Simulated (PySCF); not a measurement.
Gas-phase reaction: 4 H + 2 SnF₂ ⇌ SnH₃F + SnHF₃

Method: PySCF energies plus ideal-gas RRHO corrections (1 bar). † marks an energy on the PBE0/def2-TZVP geometry and frequencies. MP2 and CCSD(T) freeze the core. Open shells (unrestricted): H (multiplicity 2); the rest are closed-shell singlets. B3LYP is the form with VWN-RPA correlation. Sn: scalar-relativistic def2 core potential, no spin-orbit coupling. SnH₃F, SnHF₃: computed as isolated molecules; such fragments, hydroxides, amides, oligomers or adducts are transient or little studied in the gas. MP2 isn't extrapolated to the basis-set limit; its ΔH°(298 K) is -726.2 kJ in def2-SVP and -715.9 kJ in def2-TZVPP. CCSD(T) isn't extrapolated to the basis-set limit; its ΔH°(298 K) is -758.1 kJ in def2-SVP and -783.4 kJ in def2-TZVPP. The harmonic model lacks anharmonicity and excited electronic states, which grow with temperature; levels with a mode under 35 cm⁻¹ are left out.

ΔH° and ΔS° at 298 K: B3LYP/def2-TZVP† -729 kJ, -446 J/K; CCSD(T)/def2-SVP† -758 kJ, -446 J/K; MP2/def2-TZVPP† -716 kJ, -446 J/K.

Q: With the heat capacities included, give log10 K (1 bar) at 500, 600, 1000, 1400, 2500 K from B3LYP/def2-TZVP†, CCSD(T)/def2-SVP†, MP2/def2-TZVPP†.

A: 
| T (K) | B3LYP/def2-TZVP† | CCSD(T)/def2-SVP† | MP2/def2-TZVPP† |
|---|---|---|---|
| 500 | 52.6 | 55.7 | 51.3 |
| 600 | 39.8 | 42.3 | 38.7 |
| 1000 | 14.0 | 15.5 | 13.3 |
| 1400 | 2.9 | 4.0 | 2.4 |
| 2500 | -9.2 | -8.6 | -9.5 |
